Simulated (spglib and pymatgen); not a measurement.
**Cs4Sr(SnSe3)3: a form to analyse**

This cell was written in a non-standard basis with a shifted origin.

```yaml
crystal:
  lattice:
    - [-1.02573, -1.01446, -9.16567]
    - [-6.65319, 5.82454, -6.39969]
    - [4.13862, 10.51251, 13.55239]
  atoms:
    - { symbol: Cs, position: [0.53365, 0.97938, 0.64205] }
    - { symbol: Cs, position: [0.58477, 0.55274, 0.39811] }
    - { symbol: Cs, position: [0.08013, 0.51838, 0.97147] }
    - { symbol: Cs, position: [0.84385, 0.86702, 0.51047] }
    - { symbol: Se, position: [0.49828, 0.20577, 0.26749] }
    - { symbol: Se, position: [0.60417, 0.33060, 0.73746] }
    - { symbol: Se, position: [0.89120, 0.03924, 0.20763] }
    - { symbol: Se, position: [0.37613, 0.43239, 0.87475] }
    - { symbol: Se, position: [0.07498, 0.35646, 0.32776] }
    - { symbol: Se, position: [0.19599, 0.85908, 0.08868] }
    - { symbol: Se, position: [0.11224, 0.14929, 0.70484] }
    - { symbol: Se, position: [0.53753, 0.74846, 0.96838] }
    - { symbol: Se, position: [0.29717, 0.69313, 0.49388] }
    - { symbol: Sn, position: [0.52891, 0.39447, 0.57446] }
    - { symbol: Sn, position: [0.90462, 0.43385, 0.11999] }
    - { symbol: Sn, position: [0.68312, 0.10982, 0.98955] }
    - { symbol: Sr, position: [0.45161, 0.97938, 0.10103] }
```

Question: Reduce this cell to its standard setting and name the space group.

Answer: Trigonal, point group 3, Pearson symbol hR17; the primitive cell holds 17 atoms. Sites, in one of the equivalent choices of origin:

Space group R3, hexagonal axes (No. 146); a = 15.007 Å, b = 15.007 Å, c = 9.958 Å, α = 90.00°, β = 90.00°, γ = 120.00°

| atom | site | symmetry | x | y | z |
|---|---|---|---|---|---|
| Cs | 9b | 1 | 0.0115 | 0.4495 | 0.1749 |
| Cs | 3a | 3. | 0.0000 | 0.0000 | 0.8569 |
| Sr | 3a | 3. | 0.0000 | 0.0000 | 0.3159 |
| Sn | 9b | 1 | 0.2253 | 0.3202 | 0.1095 |
| Se | 9b | 1 | 0.3586 | 0.2643 | 0.1840 |
| Se | 9b | 1 | 0.1709 | 0.1154 | 0.5378 |
| Se | 9b | 1 | 0.0369 | 0.1940 | 0.1463 |

Structure: Materials Project mp-1181839, relaxed with DFT. By spglib and pymatgen, symprec 0.01 Å.
